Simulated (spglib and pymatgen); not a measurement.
```cif
data_K8Ni6O12
_chemical_formula_sum 'K8 Ni6 O12'
_space_group_name_H-M_alt 'C2/m'
_space_group_IT_number 12
_space_group_name_Hall '-C 2y'
_cell_length_a 8.91722
_cell_length_b 6.06553
_cell_length_c 7.81257
_cell_angle_alpha 90.000
_cell_angle_beta 91.087
_cell_angle_gamma 90.000
loop_
_space_group_symop_operation_xyz
  'x, y, z'
  '-x, -y, -z'
  '-x, y, -z'
  'x, -y, z'
  'x+1/2, y+1/2, z'
  '-x+1/2, -y+1/2, -z'
  '-x+1/2, y+1/2, -z'
  'x+1/2, -y+1/2, z'
loop_
_atom_site_label
_atom_site_type_symbol
_atom_site_symmetry_multiplicity
_atom_site_Wyckoff_symbol
_atom_site_fract_x
_atom_site_fract_y
_atom_site_fract_z
_atom_site_occupancy
K1 K 4 i 0.31902 0.00000 0.62624 1
K2 K 4 i 0.34736 0.00000 0.10521 1
Ni1 Ni 2 a 0.00000 0.00000 0.00000 1
Ni2 Ni 4 i 0.03628 0.00000 0.33131 1
O1 O 8 j 0.06538 0.20012 0.15987 1
O2 O 4 h 0.50000 0.30162 0.50000 1
```

Question: What layers does a cut along (001) meet, and what is the surface unit cell?

Answer: Surface mesh 5.392 Å × 5.392 Å, angle 111.6°, area 27.04 Å². The stacking repeats (up to a lateral shift) every 7.811 Å. Layers (atoms within 0.1 Å grouped), per mesh:

```json
[
 {"layer": "1", "height (Å)": "0.00", "atoms": "Ni", "gap to next (Å)": "0.33"},
 {"layer": "2", "height (Å)": "0.33", "atoms": "K", "gap to next (Å)": "0.99"},
 {"layer": "3", "height (Å)": "1.32", "atoms": "O2", "gap to next (Å)": "0.99"},
 {"layer": "4", "height (Å)": "2.30", "atoms": "K", "gap to next (Å)": "0.33"},
 {"layer": "5", "height (Å)": "2.64", "atoms": "Ni", "gap to next (Å)": "1.34"},
 {"layer": "6", "height (Å)": "3.97", "atoms": "O2", "gap to next (Å)": "0.43"},
 {"layer": "7", "height (Å)": "4.40", "atoms": "K", "gap to next (Å)": "0.82"},
 {"layer": "8", "height (Å)": "5.22", "atoms": "Ni", "gap to next (Å)": "0.82"},
 {"layer": "9", "height (Å)": "6.05", "atoms": "K", "gap to next (Å)": "0.43"},
 {"layer": "10", "height (Å)": "6.47", "atoms": "O2", "gap to next (Å)": "1.34"}
]
```

Structure: Materials Project mp-1104174, relaxed with DFT. By spglib and pymatgen, symprec 0.01 Å.
